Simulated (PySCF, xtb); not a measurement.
C₂H₉NOSi₂, SMILES C1[SiH2][Si@H](OC1)N.

GFN2-xTB in xtb 6.7.1 at its own geometry gives an orbital gap of 4.44 eV and a dipole moment of 0.59 D.

The structure is a stationary point at PBE0-D3(BJ)/def2-SVP. The structure was generated by enumeration; whether it is a known compound was not checked. Other conformers were not sampled.

Task: What does PBE/def2-TZVP (PySCF) give? (Estimate from the structure and the level; the computed values follow.)

Result: gap 5.15 eV (levels -5.91 and -0.76 eV), dipole 1.13 D.
